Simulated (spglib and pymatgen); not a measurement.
**Yb5(InSb3)2 structure problem**

Space group Pbam (No. 55); a = 7.458 Å, b = 23.159 Å, c = 4.547 Å, α = β = γ = 90.00°

```
atom  site  symmetry       x       y       z
----  ----  --------  ------  ------  ------
Yb      4h       ..m  0.4585  0.4103  0.5000
Yb      4h       ..m  0.2691  0.2443  0.5000
Yb      2d     ..2/m  0.0000  0.5000  0.5000
In      4g       ..m  0.3231  0.1201  0.0000
Sb      4g       ..m  0.3027  0.4987  0.0000
Sb      4h       ..m  0.0488  0.3630  0.5000
Sb      4g       ..m  0.0046  0.1898  0.0000
```

**Question.** Which reflections appear in the electron diffraction pattern down [111]?

**Answer.** one of each Friedel pair, out to 0.70 1/Å (kinematic intensities, thin crystal, no double diffraction; above 0.5 % of the strongest):

```
hkl      g (1/Å)  d (Å)  I (%)
-------  -------  -----  -----
1 -1 0     0.141  7.099    0.8
1 -2 1     0.272  3.681     51
2 -2 0     0.282  3.549    2.0
2 -1 -1    0.350  2.861    2.9
2 -3 1     0.370  2.701    8.3
3 -3 0     0.423  2.366    100
3 -2 -1    0.467  2.143     28
2 0 -2     0.515  1.941    8.9
2 -4 2     0.543  1.840     43
4 -4 0     0.563  1.775     19
4 -3 -1    0.594  1.683     24
3 -5 2     0.634  1.577     21
1 2 -3     0.679  1.473     12
1 -4 3     0.695  1.439    0.8
4 -2 -2    0.699  1.431    3.4
5 -5 0     0.704  1.420     14
```

The structure is the DFT-relaxed one (GGA, GGA+U or r2SCAN) of Materials Project entry mp-628593. (spglib and pymatgen; tolerance 0.01 Å.)
